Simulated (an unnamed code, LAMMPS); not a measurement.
# Relaxing amorphous 50SiO2-50GeO2 (mol %) (96 atoms), part 4 of 4

Wanted: the relaxed structure of amorphous 50SiO2-50GeO2 (mol %) (96 atoms) and its electronic structure.

unnamed code; Kohn-Sham DFT, PBE, PAW (set soft_2), plane waves.

The cell: 16 Si, 16 Ge and 64 O. The quench rate of 50 K/ps is many orders above laboratory rates. The network of bonds at the start is that of the classical potential that made the cell. Sampling is at Γ alone, for a cell whose shortest periodic width is 11 Å.

So far. Step 4 (Cell and atoms relaxed): The relaxation changed the energy by -77.3 meV/atom, and atoms moved by 0.33 Å r.m.s., 0.83 Å at most.

## 7. Functional HSE06

HSE06 mixes in a quarter of exact exchange at short range, which counters self-interaction, at a higher cost.

This step: Kohn-Sham DFT, HSE06, PAW (set soft_2), plane waves (unnamed code).

Input file input.yaml:

```yaml
crystal:
  lattice:
    - [10.97876, -0.15559, -0.09718]
    - [-0.15559, 11.07587, -0.14592]
    - [-0.09718, -0.14592, 11.50122]
  atoms:
    [... the 96 atom lines of step 6 ...]
kpoints:
  mp_grid: { grid: [1, 1, 1] }
hamiltonian:
  xc: hse06
scf:
  occupations: { method: fermi_dirac, width: 0.025 }
output:
  forces: true
  stress: true
  populations: true
  dos:
    method: { smearing: { sigma: 0.08 } }
    de: 0.05
    projected: { site_lists: { Ge: [Ge], O: [O], Si: [Si] } }
  eigenvalues: true
```

On the command line:

```console
$ dft run input.yaml --threads 4 --pin off --max-ram 8192MiB --backend cpu --events-out ev --progress --plain --runs-dir out
```

Numbers of over 12 decimals in the logs are rounded to 6 here.

Log:

```text
Warning: output.stress: scf.convergence.dr2_threshold = 1e-7 eV (the SCF's general default) is looser than the 1.6e-9 eV advised for a printed stress (1e-10 eV for each atom of the cell: 96, of which 16 are counted). What an SCF threshold leaves in a stress goes as its square root, and in the free energy as the threshold itself, and one threshold admits the most on a small cell: [...]
Warning: output.stress: scf.exx.energy_threshold = 1e-6 eV is looser than the 1.6e-7 eV advised for a stress under a hybrid functional (1e-8 eV for each atom of the cell: 96, of which 16 are counted). Every SCF of the exchange loop can meet its threshold on dr2 while the loop round them stops early: [...]
exact exchange: scf.exx.singularity resolves to wigner_seitz, which cuts the screened interaction at the faces of the exchange supercell's Wigner-Seitz cell, so that each pair interacts once, at the shortest of its separations (the periodic images that this leaves out come, [...]
[...]
Crystal: 96 atoms, lattice volume = 1397.919 Å³
Basis set: ecut = 420 eV, 27377 PW (Γ), exchange–correlation on 150×150×160 points (8 copies of the dense FFT grid, shifted against one another)
Bands: 432, of which v1, the nominal top of the filled ones, is band 336 counted from 1 (335 counted from 0)
Symmetry: 1 space group operations
[...]
k-points: 1
[...]
SCF iter   1: F=—  HF=-115252.334386 eV  |F-HF|=—  |Δ(HF+E_count)|=         —  Δρ=2.24e-3  dr2=8.04e-2  ethr=1.77e-3  ⟨swp⟩=16.0  Hψ=2085  notcnv=0
[...]
SCF iter   4: F=-115252.341220 eV  HF=-115252.341150 eV  |F-HF|=6.96e-5  |Δ(HF+E_count)|=   2.38e-3  Δρ=2.89e-4  dr2=7.29e-4  ethr=4.09e-7  ⟨swp⟩=6.0  Hψ=1035  notcnv=0  defer=7
SCF 1 stopped early in 4 iterations: F = -115252.341220 eV  dr2 = 7.29e-4
[...]
Exchange kernel: α = 0.2500, screened, ω = 0.2079 Å⁻¹, Wigner–Seitz truncation, v(0) = 954.3688 eV·Å³, q-mesh 1×1×1, nearest image of the exchange supercell L = 10.98 Å, pair-density grid 54×54×60, without the augmentation charges, whose exchange is taken in its separable form (sized by the pseudopotential files, [...]
Frozen-core exchange: fock
SCF iter   1: F=—  HF=-115266.063233 eV  |F-HF|=—  |Δ(HF+E_count)|=         —  Δρ=9.34e-3  dr2=7.30e-1  ethr=1.09e-6  ⟨swp⟩=17.0  Hψ=2379  notcnv=0
[...]
SCF iter   6: F=—  HF=-115265.994740 eV  |F-HF|=—  |Δ(HF+E_count)|=   4.41e-4  Δρ=7.99e-5  dr2=1.27e-4  ethr=1.19e-8  ⟨swp⟩=3.0  Hψ=1815  notcnv=0  defer=2
SCF iter   7: F=-115265.994709 eV  HF=-115265.994716 eV  |F-HF|=7.12e-6  |Δ(HF+E_count)|=   2.43e-5  Δρ=2.54e-5  dr2=5.34e-5  ethr=1.19e-8  ⟨swp⟩=4.0  Hψ=899  notcnv=0
SCF 2 stopped early in 7 iterations: F = -115265.994709 eV  dr2 = 5.34e-5
  Residual-converged pass: ⟨swp⟩=4.0  Hψ=1147  notcnv=0  max |occ|·‖R‖ = 5.9e-6 eV (tolerance 6.7e-6 eV)  dr2=5.35e-5  dr2_onsite=5.39e-7  max |Δocc| = 0.0e0
hybrid outer 1: dexx = +2.939e-1 eV, tail = 8.87e-4 eV
[...]
Frozen-core exchange: fock
SCF iter   1: F=—  HF=-115265.994753 eV  |F-HF|=—  |Δ(HF+E_count)|=         —  Δρ=7.31e-5  dr2=6.79e-5  ethr=6.60e-7  ⟨swp⟩=16.0  Hψ=1129  notcnv=0
[...]
SCF iter   5: F=—  HF=-115265.994755 eV  |F-HF|=—  |Δ(HF+E_count)|=   8.96e-8  Δρ=2.33e-6  dr2=5.29e-8  ethr=1.92e-11  ⟨swp⟩=7.0  Hψ=1231  notcnv=0  defer=21
SCF iter   6: F=-115265.994755 eV  HF=-115265.994755 eV  |F-HF|=7.92e-9  |Δ(HF+E_count)|=   1.00e-8  Δρ=8.65e-7  dr2=8.87e-9  ethr=7.60e-12  ⟨swp⟩=6.0  Hψ=1053  notcnv=0  defer=15
SCF 3 converged in 6 iterations: F = -115265.994755 eV  dr2 = 8.87e-9
[...]
hybrid outer 2: dexx = +6.539e-6 eV, tail = 9.23e-8 eV, Δε = 2.55e-3 eV (about 3.96e-5 eV left of the loop's levels), ΔF = 7.94e-3 eV/Å (tail 5.38e-4)
[...]
Frozen-core exchange: fock
SCF iter   1: F=—  HF=-115265.994755 eV  |F-HF|=—  |Δ(HF+E_count)|=         —  Δρ=1.45e-6  dr2=1.47e-8  ethr=6.86e-11  ⟨swp⟩=20.0  Hψ=1470  notcnv=8
[...]
SCF iter   2: F=-115265.994755 eV  HF=-115265.994755 eV  |F-HF|=2.10e-9  |Δ(HF+E_count)|=   3.10e-9  Δρ=5.59e-7  dr2=3.11e-9  ethr=2.45e-12 (applied; sched 2.04e-12)  ⟨swp⟩=5.0  Hψ=1025  notcnv=0  defer=2
SCF 4 converged in 2 iterations: F = -115265.994755 eV  dr2 = 3.11e-9
[...]
hybrid SCF converged: 3 outer / 15 inner (+4 warm-up), last move |dexx| = 3.00e-9 eV, tail = 6.63e-9 eV
Stability not checked: this state was not tested for a lower state beside it, because the functional holds exact exchange (a hybrid, or Hartree-Fock), whose exchange loop this test does not read (fock_operator; see scf.lower_state_search)
Free energy (F): -115265.994755 eV
Frozen-core exchange: fock
[...]
Internal energy: -115265.994755 eV  (E = F + TS)
E sigma→0 (E₀):  -115265.994755 eV
Fermi energy:    3.677762 eV
[...]
Σ components = -115265.994755   (vs F -115265.994755, Δ=0.00e0)
--- Forces (eV/Å), atoms counted from 1 ---
  atom   1  Si    -0.01671901     0.03020891    -0.03533968
  atom   2  Si    -0.08559211    -0.03346243    -0.08147995
  atom   3  Si    -0.04249049    -0.01950405     0.00198737
  atom   4  Si     0.01723408    -0.01299329     0.05360691
[...]
atom  96  O     -0.02382140    -0.00986543     0.48898208
  max |Σ_I F_I| component: 1.67e-4 eV/Å
--- Stress (GPa, compression-positive) ---
       -5.563694       0.011480       0.040061
        0.011482      -5.698461      -0.038039
        0.040064      -0.038038      -5.597839
  P = ⅓ Tr σ = -5.6200 GPa (-56.200 kbar)
--- Band table (eV) ---
[...]
--- Löwdin populations: 96 sites ---
  site symbol       q [e]
     0     Si      2.1666
     1     Si      2.1911
     2     Si      2.1662
[...]
95      O      6.8036
  spilling = 0.008735 (of n_electrons = 672.000000)
```

It took 6.2 min on 4 threads of Arm Neoverse V2, shared host; peak memory 4.9 GiB; 24 min of CPU time.

The program notes that the exchange threshold is loose for the stress and the SCF threshold is loose for the stress.

Geometry and reference: those of the single point at the relaxed geometry.

Forces differ from those of the single point at the relaxed geometry by 250 meV/Å r.m.s.; the pressure by -5.6 GPa and the gap by +1.9 eV. It took 6.2 min and 19 cycles; the reference's time can't be set against it, since the two runs asked for unlike analyses.

Numbers from this run:

| Quantity | Value |
| --- | --- |
| free energy | -115265.9948 eV |
| free energy per atom | -1200.6874 eV/atom |
| SCF cycles | 19 |
| pressure | -5.62 GPa |
| r.m.s. force component | 0.25 eV/Å |
| longest force | 0.8157 eV/Å |
| Fermi energy | 3.678 eV |
| gap (highest filled to lowest empty level) | 5.218 eV |
| spilling of the projection | 0.008735 |

Length of the force by element:

| element | coordination | atoms | mean length of the force (eV/Å) | spread | least | most |
| --- | --- | --- | --- | --- | --- | --- |
| Ge | all | 16 | 0.131 | 0.0645 | 0.0429 | 0.272 |
| O | all | 64 | 0.497 | 0.164 | 0.143 | 0.816 |
| Si | all | 16 | 0.086 | 0.0317 | 0.0378 | 0.146 |

Löwdin charges by element (they lack the spilled electrons, 0.061 e an atom on average):

| element | coordination | atoms | mean charge (e) | spread | least | most |
| --- | --- | --- | --- | --- | --- | --- |
| Ge | all | 16 | 1.71 | 0.0178 | 1.67 | 1.74 |
| O | all | 64 | -0.792 | 0.0188 | -0.830 | -0.754 |
| Si | all | 16 | 1.83 | 0.0122 | 1.81 | 1.85 |

States in the cell by windows of 1 eV, zero at the Fermi level; the larger projections on atomic orbitals stand beside the total:

| from (eV) | to (eV) | total | O p | Ge p |
| --- | --- | --- | --- | --- |
| -10 | -9 | 15.8 | 10.6 | 0.7 |
| -9 | -8 | 19.3 | 14.1 | 1.5 |
| -8 | -7 | 49.2 | 37.3 | 6.0 |
| -7 | -6 | 21.0 | 16.4 | 2.1 |
| -6 | -5 | 54.1 | 46.3 | 2.0 |
| -5 | -4 | 73.6 | 68.1 | 1.3 |
| -4 | -3 | 96.4 | 92.9 | 0.7 |
| -3 | -2 | 20.3 | 19.8 | 0.1 |
| -2 | 2 | 0.0 | 0.0 | 0.0 |
| 2 | 3 | 2.0 | 0.3 | 0.1 |
| 3 | 4 | 4.0 | 0.8 | 0.4 |
| 4 | 5 | 12.9 | 2.7 | 1.4 |

Between -26 and -10 eV lie 162 more states.

The stored curve holds about 512 of the 672 electrons; the rest, give or take the few that broadening carries across the Fermi level, lie in deeper levels below its range.

The levels nearest the highest filled one (over half full), pooled over k-points and spins:

| level less the highest filled one (eV) | occupation |
| --- | --- |
| -0.285 | 2 |
| -0.254 | 2 |
| -0.234 | 2 |
| -0.146 | 2 |
| -0.101 | 2 |
| 0 | 2 |
| 5.22 | 0 |
| 5.96 | 0 |
| 6.50 | 0 |
| 6.79 | 0 |
| 6.93 | 0 |
| 7.15 | 0 |

## 8. Functional r2SCAN (500 eV)

The meta-GGA r2SCAN uses the kinetic energy density as well as the density and its gradient. Besides, the cutoff goes from 420 to 500 eV.

This step: Kohn-Sham DFT, r2SCAN, PAW (set soft_2), plane waves (unnamed code).

Edit input.yaml of step 7 so:

```diff
@@ -10,3 +10,3 @@
 hamiltonian:
-  xc: hse06
+  xc: r2scan
 scf:
```

Log:

```text
[...]
Crystal: 96 atoms, lattice volume = 1397.919 Å³
Basis set: ecut = 500 eV, 35445 PW (Γ), exchange–correlation on 324×324×360 points (64 copies of the dense FFT grid, shifted against one another)
Bands: 432, of which v1, the nominal top of the filled ones, is band 336 counted from 1 (335 counted from 0)
Symmetry: 1 space group operations
[...]
k-points: 1
[...]
SCF iter   1: F=—  HF=-115512.840438 eV  |F-HF|=—  |Δ(HF+E_count)|=         —  Δρ=8.20e-3  dr2=7.69e-1  dr2_τ=6.34e0  ethr=1.77e-3  ⟨swp⟩=5.0  Hψ=1659  notcnv=0  defer=79
[...]
SCF iter   9: F=—  HF=-115514.605581 eV  |F-HF|=—  |Δ(HF+E_count)|=   6.94e-7  Δρ=3.02e-6  dr2=1.30e-7  dr2_τ=1.20e-8  ethr=1.49e-11  ⟨swp⟩=13.0  Hψ=2253  notcnv=0
SCF iter  10: F=-115514.605581 eV  HF=-115514.605581 eV  |F-HF|=2.25e-8  |Δ(HF+E_count)|=   5.02e-8  Δρ=7.59e-7  dr2=1.03e-8  dr2_τ=8.31e-10  ethr=1.49e-11  ⟨swp⟩=4.0  Hψ=1169  notcnv=0
SCF 1 converged in 10 iterations: F = -115514.605581 eV  dr2 = 1.03e-8
[...]
SCF converged after 10 iterations
Free energy (F): -115514.605581 eV
[...]
Internal energy: -115514.605581 eV  (E = F + TS)
E sigma→0 (E₀):  -115514.605581 eV
Fermi energy:    3.926664 eV
[...]
Σ components = -115514.605581   (vs F -115514.605581, Δ=0.00e0)
--- Forces (eV/Å), atoms counted from 1 ---
  atom   1  Si     0.02129100     0.03622749    -0.02370639
  atom   2  Si    -0.04263596    -0.03202220    -0.08407045
  atom   3  Si    -0.08630279    -0.01253017    -0.03164416
  atom   4  Si     0.01715455    -0.00806290     0.04194011
[...]
atom  96  O     -0.03079864    -0.00820533     0.40095240
  max |Σ_I F_I| component: 7.77e-5 eV/Å
--- Stress (GPa, compression-positive) ---
       -5.461027       0.000599       0.019362
        0.000595      -5.571714      -0.031022
        0.019356      -0.031024      -5.456957
  P = ⅓ Tr σ = -5.4966 GPa (-54.966 kbar)
--- Band table (eV) ---
[...]
--- Löwdin populations: 96 sites ---
  site symbol       q [e]
     0     Si      2.1629
     1     Si      2.1874
     2     Si      2.1619
[...]
95      O      6.8073
  spilling = 0.008602 (of n_electrons = 672.000000)
```

Run time: 54 s. Hardware: 4 threads; peak memory 3.9 GiB; 3.5 min of CPU time.

Geometry and reference: those of the single point at the relaxed geometry.

Forces differ from those of the single point at the relaxed geometry by 199 meV/Å r.m.s.; the pressure by -5.5 GPa and the gap by +0.64 eV. It took 54 s and 10 cycles; the reference's time can't be set against it, since the two runs asked for unlike analyses.

## 9. Functional PBEsol

PBEsol restores the gradient expansion of exchange for slowly varying densities and usually gives shorter bonds in solids than PBE.

This step: Kohn-Sham DFT, PBEsol, PAW (set soft_2), plane waves (unnamed code).

Edit input.yaml of step 8 so:

```diff
@@ -10,3 +10,3 @@
 hamiltonian:
-  xc: r2scan
+  xc: pbesol
 scf:
```

Log:

```text
[...]
Crystal: 96 atoms, lattice volume = 1397.919 Å³
Basis set: ecut = 420 eV, 27377 PW (Γ), exchange–correlation on 150×150×160 points (8 copies of the dense FFT grid, shifted against one another)
Bands: 432, of which v1, the nominal top of the filled ones, is band 336 counted from 1 (335 counted from 0)
Symmetry: 1 space group operations
[...]
k-points: 1
[...]
SCF iter   1: F=—  HF=-113939.010679 eV  |F-HF|=—  |Δ(HF+E_count)|=         —  Δρ=1.20e-2  dr2=1.58e0  ethr=1.77e-3  ⟨swp⟩=5.0  Hψ=1659  notcnv=0  defer=77
[...]
SCF iter   9: F=—  HF=-113938.581751 eV  |F-HF|=—  |Δ(HF+E_count)|=   8.77e-7  Δρ=3.16e-6  dr2=1.41e-7  ethr=1.54e-10  ⟨swp⟩=2.0  Hψ=638  notcnv=0  defer=89
SCF iter  10: F=-113938.581751 eV  HF=-113938.581751 eV  |F-HF|=1.47e-8  |Δ(HF+E_count)|=   1.54e-7  Δρ=1.58e-6  dr2=3.31e-8  ethr=1.49e-11  ⟨swp⟩=12.0  Hψ=2162  notcnv=0
SCF 1 converged in 10 iterations: F = -113938.581751 eV  dr2 = 3.31e-8
[...]
SCF converged after 10 iterations
Free energy (F): -113938.581751 eV
[...]
Internal energy: -113938.581751 eV  (E = F + TS)
E sigma→0 (E₀):  -113938.581751 eV
Fermi energy:    3.938514 eV
[...]
Σ components = -113938.581751   (vs F -113938.581751, Δ=0.00e0)
--- Forces (eV/Å), atoms counted from 1 ---
  atom   1  Si    -0.00375340     0.02523390     0.02569043
  atom   2  Si     0.00815746     0.04498665     0.03438441
  atom   3  Si    -0.01405794    -0.00825334     0.00999062
  atom   4  Si    -0.03581671     0.04888852    -0.04021378
[...]
atom  96  O     -0.00848424     0.01787572     0.12880993
  max |Σ_I F_I| component: 2.82e-5 eV/Å
--- Stress (GPa, compression-positive) ---
       -3.213784      -0.017282       0.048422
       -0.017282      -3.218600      -0.051693
        0.048422      -0.051693      -3.147112
  P = ⅓ Tr σ = -3.1932 GPa (-31.932 kbar)
--- Band table (eV) ---
[...]
--- Löwdin populations: 96 sites ---
  site symbol       q [e]
     0     Si      2.2576
     1     Si      2.2824
     2     Si      2.2561
[...]
95      O      6.7592
  spilling = 0.008669 (of n_electrons = 672.000000)
```

Elapsed: 21 s, on 4 threads; peak memory 1.9 GiB.

Geometry and reference: those of the single point at the relaxed geometry.

Forces differ from those of the single point at the relaxed geometry by 94 meV/Å r.m.s.; the pressure by -3.2 GPa and the gap by -0.054 eV.

## 10. All settings compared

Differences are against the single point at the relaxed geometry (Kohn-Sham DFT, PBE, PAW (set soft_2), plane waves), whose r.m.s. force component is 0.00326 eV/Å. Times are for 4 threads of Arm Neoverse V2, shared host. The reference's time includes grids, which some other runs skip.

| run | Δ force, r.m.s. (meV/Å) | Δ pressure (GPa) | Δ gap (eV) | cycles | time | host memory (GiB) |
| --- | --- | --- | --- | --- | --- | --- |
| reference | - | - | - | 9 | 23 s | 1.9 |
| functional HSE06 | 250 | -5.60 | 1.89 | 19 | 6.2 min | 4.9 |
| functional r2SCAN (500 eV) | 199 | -5.48 | 0.635 | 10 | 54 s | 3.9 |
| functional PBEsol | 94.0 | -3.17 | -0.0539 | 10 | 21 s | 1.9 |

## 11. Summary of results

```
energy change in the relaxation                  : -77.34 meV/atom
r.m.s. displacement                              : 0.327 Å
largest displacement                             : 0.834 Å
free energy per atom                             : -1200.5442 eV/atom
pressure                                         : -0.02092 GPa
r.m.s. force component                           : 0.00326 eV/Å
gap (highest filled to lowest empty level) : 3.324 eV
wall time of the 6 DFT runs                      : 12 min
```

**Reading.** Relaxation lowers the energy by 77.3 meV/atom and moves atoms by 0.33 Å r.m.s.; the r.m.s. force component goes from 0.75 to 0.0033 eV/Å. Displacements are taken in the final cell, so they leave out its strain. By the final cutoffs no bond was broken or made. The cell shrank by 6.0 % in volume. From the first step to the last the energy fell by 7.425 eV, across changes of basis, and the largest move was 0.83 Å (O93). The O-Ge bonds change most in mean length: from 1.734 Å (spread 0.021) to 1.768 Å (spread 0.018). With the cutoffs above, all Ge atoms have 4, all O atoms have 2 and all Si atoms have 4 bonded neighbours. 100 % of the oxygens bridge two formers (Si and Ge) and 0 % are non-bridging. The highest filled and lowest empty levels differ by 3.32 eV (at Γ alone); a semilocal functional tends to put such gaps too low. In a disordered cell it changes from sample to sample, and tail or defect levels can set it.

Among the changes of functional, dispersion, potentials or spin set against this reference, functional HSE06 moves the forces most, by 250 meV/Å r.m.s. The gap changes by +1.89 eV with HSE06.

**Limits.** The starting topology of bonds comes from the classical model; DFT moved the atoms only locally, and no bond changed.

[Logs are printed without paths, hosts, clocks, repeated set-up lines and the standing remarks that a program may print on its own settings, such as how far it seeks lower states.]

[Hosts, paths, dates, database ids (printed as entryN), source tags and the programs' standing remarks are cut or masked in the printed files.]
